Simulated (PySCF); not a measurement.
Gas-phase reaction: 2 AlH₂Cl + CH₃ + C₃H₅ (allyl) = 2 Al(CH₃)₂Cl

Computed with PySCF and rigid-rotor harmonic-oscillator thermochemistry at 1 bar. † marks an energy on the PBE0/def2-TZVP geometry and frequencies; other levels use their own. MP2 freezes the core. 6-31G* has spherical d functions here. Open shells (unrestricted): CH₃ (multiplicity 2), C₃H₅ (allyl) (multiplicity 2); the rest are closed-shell singlets. AlH₂Cl, Al(CH₃)₂Cl: computed as isolated molecules; such fragments, hydroxides, amides, oligomers or adducts are transient or little studied in the gas. MP2 isn't extrapolated to the basis-set limit. Warning, spin contamination: C₃H₅ (allyl) (HF/6-31G*, MP2/def2-TZVPP†).

PBE0/def2-SVP† gives ΔH°(298 K) = -580 kJ.

Task: What do PBE0/def2-TZVP, HF/6-31G*, MP2/def2-TZVPP† give?

Result: PBE0/def2-TZVP: -577 kJ; HF/6-31G*: -382 kJ; MP2/def2-TZVPP†: -632 kJ. For scale, ΔH°(298 K) is -580 kJ at this level, -592 kJ at ωB97M-V/def2-TZVP†, and runs from -675 to -382 kJ over the 19 levels computed.
